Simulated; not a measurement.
**How many bands does the GW gap of K2ZrI3Br3 (vacancy-ordered double perovskite-derived) (R3m) need?**

Wanted: a G0W0 gap for K2ZrI3Br3 (vacancy-ordered double perovskite-derived) (R3m) that is converged in bands and cutoff, or an estimate of the limit.

Calculated with an electronic-structure code; G0W0 on PBE, plane waves, PAW; PAW set soft_1.

### 1. The starting structure

It takes space group R3m (No. 160, trigonal). Conventional cell: a = 7.837 Å, b = 7.837 Å, c = 18.839 Å, α = 90.00°, β = 90.00°, γ = 120.00°. K has 6 I at 3.85 to 3.89 Å and 6 Br at 3.92 Å nearest. Nearest to K lie 6 Br at 3.80 to 3.94 Å and 6 I at 3.92 Å. Nearest to Zr lie 3 Br at 2.61 Å and 3 I at 2.87 Å. Nearest to I lie 1 Zr at 2.87 Å and 4 K at 3.85 to 3.92 Å. Nearest to Br lie 1 Zr at 2.61 Å and 4 K at 3.80 to 3.94 Å. It derives from K2ZrI6. Farther neighbours and most contacts between anions are not listed.

The structure was relaxed with PBE-D3(BJ). The runs that relaxed it are not among those shown. Spin-orbit coupling is left out unless a step names it.

### 2. 425 empty bands, screening to 68 eV

G0W0 replaces the xc potential by the self-energy, built once from these orbitals. Only a window of levels is corrected, while the sums run over the empty bands that the input names. This step takes PAW set soft_1 files.

The input, input.yaml:

```yaml
crystal:
  lattice:
    - [3.9184020404, 2.2622904728, 6.2796037417]
    - [-3.9184020404, 2.2622904728, 6.2796037417]
    - [0.0, -4.5245809456, 6.2796037417]
  atoms:
    - { symbol: K, position: [0.7496083814, 0.7496083814, 0.7496083814] }
    - { symbol: K, position: [0.2555503225, 0.2555503225, 0.2555503225] }
    - { symbol: Zr, position: [1.0065443007, 0.0065443007, 0.0065443007] }
    - { symbol: I, position: [0.746122116, 0.2505301013, 0.746122116] }
    - { symbol: Br, position: [0.7585637816, 0.2434794402, 0.2434794402] }
    - { symbol: I, position: [0.2505301013, 0.746122116, 0.746122116] }
    - { symbol: Br, position: [0.2434794402, 0.7585637816, 0.2434794402] }
    - { symbol: Br, position: [0.2434794402, 0.2434794402, 0.7585637816] }
    - { symbol: I, position: [0.746122116, 0.746122116, 0.2505301013] }
kpoints:
  mp_grid: { grid: [2, 2, 2] }
hamiltonian:
  xc: pbe
  pseudopotentials: { kind: paw, paw: { folder: soft_1 } }
scf:
  occupations: { method: fixed }
gw:
  n_empty_bands: 425
  ecut_chi: 68
  qp_bands: [v3, c3]
  qp_kpoints: band_edges
  screening: { model: contour_deformation }
```

Started as:

```bash
$ dft run input.yaml --threads 2 --pin off --max-ram 92160MiB --backend cuda --events-out ev --progress --plain --runs-dir out --devices 1 --max-vram 13GiB
```

Numbers of over 12 decimals in the logs are rounded to 6 here.

The program printed:

```text
GPUs: using 1 of 1 available (devices: 1).
Engine: dft, x86_64-unknown-linux-gnu
Pseudopotentials: kind: paw
Pseudopotential: K, paw, valence charge 9, recommended cutoff 420 eV (normal), soft_1/K.paw
Pseudopotential: Zr, paw, valence charge 12, recommended cutoff 420 eV (normal), soft_1/Zr.paw
Pseudopotential: I, paw, valence charge 17, recommended cutoff 420 eV (normal), soft_1/I.paw
Pseudopotential: Br, paw, valence charge 7, recommended cutoff 420 eV (normal), soft_1/Br.paw
Functional definition: PBE
  parameter kappa = 0.804
  parameter beta = 0.066725
  exchange = pbe_x(kappa = kappa, mu = beta*pi^2/3)
  correlation = pbe_c(beta = beta)
device memory: the entry about to start is reckoned to put 3.2 GiB on a device that reports 40.1 GiB free (of which the cap on the GPU budget leaves the run 13.0 GiB)
GPU FFT provider: cuFFT
GPU libraries: cuBLAS 13.8.2, cuFFT 12.4.0, cuSOLVER 12.3.4
Crystal: 9 atoms, lattice volume = 333.996 Å³
Basis set: ecut = 420 eV, 6507 PW (Γ)
Bands: 62, of which v1, the nominal top of the filled ones, is band 51 counted from 1 (50 counted from 0)
Symmetry: 6 space group operations
Space group: R3m (ITA 160), of the structure as read, at distance tolerance 6.9e-5 Å
k-points: 4 of 8
Non-local potential: K, projectors of the file, l = 0: 3, l = 1: 2, l = 2: 2
Non-local potential: Zr, projectors of the file, l = 0: 3, l = 1: 2, l = 2: 2, l = 3: 1
Non-local potential: I, projectors of the file, l = 0: 2, l = 1: 2, l = 2: 2, l = 3: 1
Non-local potential: Br, projectors of the file, l = 0: 2, l = 1: 2, l = 2: 2
PAW form: soft (Blöchl's): semilocal exchange-correlation on the pseudo side does not see the compensation charge
PAW one-centre angular grid: K, 110 points (default); XC on 64 Gauss nodes
PAW one-centre angular grid: Zr, 590 points (default); XC on 64 Gauss nodes
PAW one-centre angular grid: I, 590 points (default); XC on 64 Gauss nodes
PAW one-centre angular grid: Br, 110 points (default); XC on 64 Gauss nodes
Initial density: superposition of atomic densities (chi_scale 0.1, normalization cell, long waves kept (reshape's long-wave potential 0.01 eV rms))
Initial wavefunctions: pseudopotential atomic-orbital guess
GPU buffer pool allocated for 157464 grid points (all kernels)
GPU transforms: local potential and band sums: pruned to the plane-wave sphere, on 54×54×54
Functional: x = pbe(κ = 0.804, μ = 0.219515), c = pbe(β = 0.066725)
SCF iter   1: F=—  HF=-38165.810460 eV  |F-HF|=—  |Δ(HF+E_count)|=         —  Δρ=5.35e-2  dr2=3.44e1  ethr=3.10e-3  ⟨swp⟩=5.0  Hψ=820  notcnv=0  defer=32
preconditioner: auto → Resta (q_TF=auto, 2.239 Å⁻¹)  ε∞=4.1  [insulator: Δε(μ)=0.054 eV  Ē_g=7.985 eV  n_scr=58 (ndim 8)  ℏωp=14.1 eV  f_vac=0.012  ε∞_Penn≈4.1]
SCF iter   2: F=—  HF=-38161.717796 eV  |F-HF|=—  |Δ(HF+E_count)|=    4.09e0  Δρ=2.17e-2  dr2=4.79e0  ethr=3.10e-3  ⟨swp⟩=4.8  Hψ=566  notcnv=0  defer=31
SCF iter   3: F=—  HF=-38160.674214 eV  |F-HF|=—  |Δ(HF+E_count)|=    1.04e0  Δρ=1.15e-2  dr2=1.12e0  ethr=3.10e-3  ⟨swp⟩=3.8  Hψ=334  notcnv=0  defer=30
SCF iter   4: F=—  HF=-38160.436409 eV  |F-HF|=—  |Δ(HF+E_count)|=   2.38e-1  Δρ=8.25e-3  dr2=8.63e-1  ethr=1.10e-3  ⟨swp⟩=4.5  Hψ=478  notcnv=0  defer=32
SCF iter   5: F=—  HF=-38160.287827 eV  |F-HF|=—  |Δ(HF+E_count)|=   1.49e-1  Δρ=1.24e-3  dr2=1.68e-2  ethr=8.46e-4  ⟨swp⟩=3.0  Hψ=315  notcnv=0  defer=32
SCF iter   6: F=—  HF=-38160.286055 eV  |F-HF|=—  |Δ(HF+E_count)|=   1.77e-3  Δρ=4.32e-4  dr2=1.58e-3  ethr=1.65e-5  ⟨swp⟩=3.0  Hψ=383  notcnv=0  defer=35
SCF iter   7: F=—  HF=-38160.286106 eV  |F-HF|=—  |Δ(HF+E_count)|=   5.14e-5  Δρ=1.51e-4  dr2=2.02e-4  ethr=1.55e-6  ⟨swp⟩=2.5  Hψ=438  notcnv=0  defer=35
SCF iter   8: F=—  HF=-38160.286105 eV  |F-HF|=—  |Δ(HF+E_count)|=   9.22e-7  Δρ=4.54e-5  dr2=1.51e-5  ethr=1.98e-7  ⟨swp⟩=2.0  Hψ=425  notcnv=0  defer=34
SCF iter   9: F=—  HF=-38160.286113 eV  |F-HF|=—  |Δ(HF+E_count)|=   7.44e-6  Δρ=9.61e-6  dr2=5.90e-7  ethr=1.48e-8  ⟨swp⟩=2.0  Hψ=445  notcnv=0  defer=33
SCF iter  10: F=-38160.286114 eV  HF=-38160.286114 eV  |F-HF|=5.21e-8  |Δ(HF+E_count)|=   8.54e-7  Δρ=3.40e-6  dr2=5.88e-8  ethr=9.80e-11  ⟨swp⟩=18.8  Hψ=1536  notcnv=0
SCF 1 converged in 10 iterations: F = -38160.286114 eV  dr2 = 5.88e-8
  greatest PAW one-centre occupation: 0.999 electrons in one spin orbital (limit 2), on the I atom at site 3 (counted from 0), in its partial waves of l = 2
device memory: the entry about to start is reckoned to put 3.9 GiB (of the 3.9 GiB reckoned in all, the device holds 0.1 GiB already) on a device that reports 38.3 GiB free (of which the cap on the GPU budget leaves the run 13.0 GiB)
NSCF: frozen V_eff on 4 k-points
the band table was solved once the SCF had ended and its energy, with any forces and stress, was formed, with the checks that follow a solve (1147 applications of the Hamiltonian). They found nothing against the state; the energy, forces and stress were not computed again (output.eigenvalues in the input reference)
device memory: the entry about to start is reckoned to put 3.8 GiB on a device that reports 38.4 GiB free (of which the cap on the GPU budget leaves the run 13.0 GiB)
NSCF: frozen V_eff on 4 k-points
G₀W₀ screening: q 1/4
[... further progress lines ...]
device memory: the entry about to start is reckoned to put 1.4 GiB on a device that reports 34.3 GiB free (of which the cap on the GPU budget leaves the run 13.0 GiB)
NSCF: frozen V_eff on 1 k-points
device memory: the entry about to start is reckoned to put 1.4 GiB on a device that reports 34.4 GiB free (of which the cap on the GPU budget leaves the run 13.0 GiB)
NSCF: frozen V_eff on 1 k-points
device memory: the entry about to start is reckoned to put 1.4 GiB on a device that reports 34.4 GiB free (of which the cap on the GPU budget leaves the run 13.0 GiB)
NSCF: frozen V_eff on 1 k-points
SCF converged after 10 iterations
Free energy (F): -38160.286114 eV
Harris-Foulkes:  -38160.286114 eV  (|F-HF|=5.21e-8)
Internal energy: -38160.286114 eV  (E = F + TS)
E sigma→0 (E₀):  -38160.286114 eV
Fermi energy:    4.095533 eV
--- Per-component energies (eV) ---
  E_band       = -1657.768903
  E_kinetic    = 1697.362384
  E_local      = -10431.578022  (includes V_loc(G=0)·N_el)
  E_nonlocal   = 600.467507
  E_hartree    = 4403.474239
  E_xc         = -1341.043599
  E_vxc        = -1174.444730  (∫ρ·V_xc dr)
  E_paw        = -25821.204982  (= ΣΔE_a)
  E_vpaw       = -1156.524057  (= ΣTr[D̂ρ^β])
  E_aug_tail   = -0.007495  (compensation charges beyond the density's cutoff)
  E_ewald      = -7267.756147
  E_smearing   = -0.000000  (= −TS)
  E_closure    = -0.000000  (closes the sum)
  Σ components = -38160.286114   (vs F -38160.286114, Δ=0.00e0)
--- Band table (eV) ---
  k-point 0: bands = [... 47 lower, 3.4763, 4.0210, 4.0955, 4.0955, 5.8248, 5.8248, 5.8348, 7.5036, ... 7 higher]
  k-point 1: bands = [... 47 lower, 3.3157, 3.4049, 3.4739, 3.8783, 5.9813, 6.1080, 6.1108, 8.2510, ... 7 higher]
  k-point 2: bands = [... 47 lower, 2.8785, 3.0732, 3.2811, 4.0357, 5.8311, 6.4036, 6.4152, 7.4612, ... 7 higher]
  k-point 3: bands = [... 47 lower, 2.8313, 3.8140, 3.8861, 3.8861, 5.9608, 6.1223, 6.1223, 8.2825, ... 7 higher]
--- G₀W₀: contour deformation, 6 samples at zero and on the imaginary axis and 1 off it, 8 q-points, 425 empty bands' worth ---
  eigenvalues of the whole cell's RPA ε∞ on this k-mesh (on a slab, of 1 + 4πα/V) = 4.4979, 5.0073, 5.0073; static W/v taken at q = 0 is 0.206953
  bands read: the sum over 476 bands ends inside a degenerate multiplet in 1 slot, whose members it reads at an even weight; the widest, k=3: bands 476 to 477 (counted from 1) at 1/2 each
  gw.qp_kpoints: band_edges: 4 of 4 stored k-points solved, in 1 pass; an edge of the gap read off the rows below is read off those points alone
    ik  band        ε_KS         Σx   Σc(E_QP)       V_xc       Z   E_QP_lin       E_QP  E_QP is
     0    49      4.0210   -18.0043     2.1883   -15.0645  0.7504     3.2485     3.2695  root
     0    50      4.0955   -17.9934     2.0959   -15.1711  0.7534     3.3504     3.3692  root
     0    51      4.0955   -17.9934     2.0959   -15.1711  0.7534     3.3504     3.3692  root
     0    52      5.8248    -9.6938    -4.7169   -15.2983  0.7391     6.7416     6.7124  root
     0    53      5.8248    -9.6938    -4.7169   -15.2983  0.7391     6.7416     6.7124  root
     0    54      5.8348    -9.7307    -4.7079   -15.3239  0.7386     6.7492     6.7201  root
     1    49      3.4049   -18.0726     2.3896   -14.8925  0.7419     2.5868     2.6144  root
     1    50      3.4739   -18.4087     2.2930   -15.3548  0.7492     2.6904     2.7130  root
     1    51      3.8783   -17.6694     2.0659   -14.8705  0.7516     3.1252     3.1452  root
     1    52      5.9813    -9.8454    -4.7625   -15.4996  0.7369     6.9034     6.8730  root
     1    53      6.1080   -10.1905    -4.8152   -15.9212  0.7326     7.0570     7.0235  root
     1    54      6.1108   -10.1907    -4.8015   -15.9029  0.7325     7.0547     7.0216  root
     2    49      3.0732   -18.9050     2.4747   -15.6567  0.7443     2.2760     2.2996  root
     2    50      3.2811   -18.2568     2.3447   -15.1339  0.7458     2.4768     2.5028  root
     2    51      4.0357   -17.8946     2.1259   -15.0316  0.7520     3.2788     3.2986  root
     2    52      5.8311    -9.6706    -4.7847   -15.3498  0.7380     6.7556     6.7256  root
     2    53      6.4036   -10.8875    -4.8801   -16.7085  0.7247     7.3825     7.3445  root
     2    54      6.4152   -10.9242    -4.8848   -16.7532  0.7246     7.3979     7.3595  root
     3    49      3.8140   -17.4561     2.1761   -14.5014  0.7473     3.0106     3.0353  root
     3    50      3.8861   -17.6877     2.0310   -14.9375  0.7524     3.1479     3.1669  root
     3    51      3.8861   -17.6877     2.0310   -14.9375  0.7524     3.1479     3.1669  root
     3    52      5.9608    -9.8175    -4.7618   -15.4681  0.7369     6.8796     6.8495  root
     3    53      6.1223   -10.2062    -4.8091   -15.9296  0.7325     7.0700     7.0367  root
     3    54      6.1223   -10.2062    -4.8091   -15.9296  0.7325     7.0700     7.0367  root
```

Elapsed: 18 s, on 1 × NVIDIA H100 80GB HBM3 (shared by 6 runs) with 2 threads of AMD EPYC 7R13 (Zen 3), shared host; peak memory 1.5 GiB.

Numbers from this step:

```
bands summed                                 : 476
RPA ε∞ on this mesh (eigenvalues)            : 4.498, 5.007, 5.007
plane waves in the screening matrix          : 411
q-points in the mesh                         : 8
G0W0 gap on the mesh                         : 3.343 eV
k of the valence top                         : 0, 0, 0
k of the conduction bottom                   : 0, 0, 0
starting gap on the mesh                     : 1.729 eV
Z at the valence top                         : 0.7534
Z at the conduction bottom                   : 0.7391
least direct G0W0 gap on the computed points : 3.343 eV
```

The gap on the mesh goes from 1.73 eV to 3.34 eV, a correction of +1.61 eV. Between the two edge states, bare exchange in place of the xc potential would open the gap by 8.43 eV, and correlation takes back 6.81 eV.

### 3. 1681 empty bands, screening to 170 eV

Another rung: the empty bands reach about as high as the screening cutoff, so the two stay in balance.

input.yaml: that of step 2 with these lines changed.

```diff
@@ -23,4 +23,4 @@
 gw:
-  n_empty_bands: 425
-  ecut_chi: 68
+  n_empty_bands: 1681
+  ecut_chi: 170.0
   qp_bands: [v3, c3]
```

The program printed:

```text
GPUs: using 1 of 1 available (devices: 1).
[...]
GPU FFT provider: cuFFT
GPU libraries: cuBLAS 13.8.2, cuFFT 12.4.0, cuSOLVER 12.3.4
Crystal: 9 atoms, lattice volume = 333.996 Å³
Basis set: ecut = 420 eV, 6507 PW (Γ)
Bands: 62, of which v1, the nominal top of the filled ones, is band 51 counted from 1 (50 counted from 0)
[... 1 set-up line left out ...]
[...]
k-points: 4 of 8
[...]
GPU buffer pool allocated for 157464 grid points (all kernels)
[...]
SCF iter   1: F=—  HF=-38165.810460 eV  |F-HF|=—  |Δ(HF+E_count)|=         —  Δρ=5.35e-2  dr2=3.44e1  ethr=3.10e-3  ⟨swp⟩=5.0  Hψ=820  notcnv=0  defer=32
[...]
SCF iter  10: F=-38160.286114 eV  HF=-38160.286114 eV  |F-HF|=5.21e-8  |Δ(HF+E_count)|=   8.54e-7  Δρ=3.40e-6  dr2=5.88e-8  ethr=9.80e-11  ⟨swp⟩=18.8  Hψ=1536  notcnv=0
SCF 1 converged in 10 iterations: F = -38160.286114 eV  dr2 = 5.88e-8
[...]
NSCF: frozen V_eff on 4 k-points
[...]
G₀W₀ screening: q 1/4
[... further progress lines ...]
[...]
SCF converged after 10 iterations
Free energy (F): -38160.286114 eV
[...]
Internal energy: -38160.286114 eV  (E = F + TS)
E sigma→0 (E₀):  -38160.286114 eV
Fermi energy:    4.095533 eV
[...]
--- Band table (eV) ---
  k-point 0: bands = [... 47 lower, 3.4763, 4.0210, 4.0955, 4.0955, 5.8248, 5.8248, 5.8348, 7.5036, ... 7 higher]
  k-point 1: bands = [... 47 lower, 3.3157, 3.4049, 3.4739, 3.8783, 5.9813, 6.1080, 6.1108, 8.2510, ... 7 higher]
  k-point 2: bands = [... 47 lower, 2.8785, 3.0732, 3.2811, 4.0357, 5.8311, 6.4036, 6.4152, 7.4612, ... 7 higher]
  k-point 3: bands = [... 47 lower, 2.8313, 3.8140, 3.8861, 3.8861, 5.9608, 6.1223, 6.1223, 8.2825, ... 7 higher]
[...]
0    49      4.0210   -18.0043     1.8125   -15.0645  0.7472     2.8384     2.8937  root
     0    50      4.0955   -17.9934     1.7120   -15.1711  0.7502     2.9338     2.9852  root
     0    51      4.0955   -17.9934     1.7120   -15.1711  0.7502     2.9338     2.9852  root
     0    52      5.8248    -9.6938    -4.9947   -15.2983  0.7348     6.4467     6.4346  root
     0    53      5.8248    -9.6938    -4.9947   -15.2983  0.7348     6.4467     6.4346  root
     0    54      5.8348    -9.7307    -4.9862   -15.3239  0.7344     6.4538     6.4418  root
     1    49      3.4049   -18.0726     2.0403   -14.8925  0.7385     2.1986     2.2651  root
     1    50      3.4739   -18.4087     1.9209   -15.3548  0.7456     2.2804     2.3409  root
[...]
3    51      3.8861   -17.6877     1.6588   -14.9375  0.7493     2.7435     2.7948  root
     3    52      5.9608    -9.8175    -5.0459   -15.4681  0.7326     6.5776     6.5654  root
     3    53      6.1223   -10.2062    -5.1075   -15.9296  0.7279     6.7515     6.7383  root
     3    54      6.1223   -10.2062    -5.1075   -15.9296  0.7279     6.7515     6.7383  root
```

The job ended after 34 s (1 × NVIDIA H100 80GB HBM3 (shared by 6 runs) with 2 threads; peak memory 4.2 GiB; 50 s of CPU time).

This step gave:

| Property | Result |
| --- | --- |
| bands summed | 1732 |
| RPA ε∞ on this mesh (eigenvalues) | 4.489, 4.997, 4.997 |
| plane waves in the screening matrix | 1669 |
| q-points in the mesh | 8 |
| G0W0 gap on the mesh | 3.449 eV |
| k of the valence top | 0, 0, 0 |
| k of the conduction bottom | 0, 0, 0 |
| starting gap on the mesh | 1.729 eV |
| Z at the valence top | 0.7502 |
| Z at the conduction bottom | 0.7348 |
| least direct G0W0 gap on the computed points | 3.449 eV |

Against the run with 2×2×2 mesh, 425 empty bands, screening to 68 eV, PAW set soft_1 files, the gap moves by +0.11 eV.

### 4. Convergence and cost

Times are wall times on 1 × NVIDIA H100 80GB HBM3 (shared by 6 runs) with 2 threads of AMD EPYC 7R13 (Zen 3), shared host, good to a factor of about two.

```
 mesh           files            frequency  bands summed  cutoff (eV)  start (eV)  G0W0 (eV)  time  host memory (GiB)
2×2×2  PAW set soft_1  contour deformation           476           68       1.729      3.343  18 s                1.5
2×2×2  PAW set soft_1  contour deformation          1732          170       1.729      3.449  34 s                4.2
```

The parts of the quasiparticle energy at the two band edges (eV; QP = start + Σx + Σc − Vxc):

```
       run               edge  start      Σx     Σc     Vxc     Z    QP
 476 bands        valence top   4.10  -17.99   2.10  -15.17  0.75  3.37
 476 bands  conduction bottom   5.82   -9.69  -4.72  -15.30  0.74  6.71
1732 bands        valence top   4.10  -17.99   1.71  -15.17  0.75  2.99
1732 bands  conduction bottom   5.82   -9.69  -4.99  -15.30  0.73  6.43
```

### 5. Results

| Quantity | Value |
| --- | --- |
| 476 bands, 68 eV | 3.343 eV |
| 1732 bands, 170 eV | 3.449 eV |
| estimated limit in bands and cutoff | 3.49 eV |
| mesh and start | 2×2×2, PBE |

A line in one over the bands through the two rungs gives 3.49 eV, +0.04 eV from the top rung; with two points alone it is an unchecked estimate. The rungs stand 0.15 eV (476 bands) and 0.04 eV (1732 bands) from it. From 476 to 1732 bands the gap moves by +0.11 eV. Σc changes by −0.38 eV at the valence top and −0.28 eV at the conduction bottom, so the levels themselves move more than the gap between them. The 2×2×2 mesh is coarse for this cell (its supercell is 15 Å along the shortest edge). The RPA ε∞ on it, from the PBE start, is 4.49 and 5.00; such meshes misread the long-range screening, most where the gap is narrow. The many-body steps are scalar-relativistic: spin-orbit coupling is not in them.

[Paths, hosts, dates, memory and timing lines, banners, echoed tables and standing remarks are left out of the program output.]

[Logs are printed without paths, hosts, clocks, repeated set-up lines and the standing remarks that a program may print on its own settings, such as how far it seeks lower states.]

[Runs of the session that timed out or met a known fault of the program may be left out.]

[Cells called generated may have been cut or substituted from an entry of the Crystallography Open Database or the Materials Project.]

[Hosts, paths, dates, database ids (printed as entryN), source tags and the programs' standing remarks are cut or masked in the printed files.]
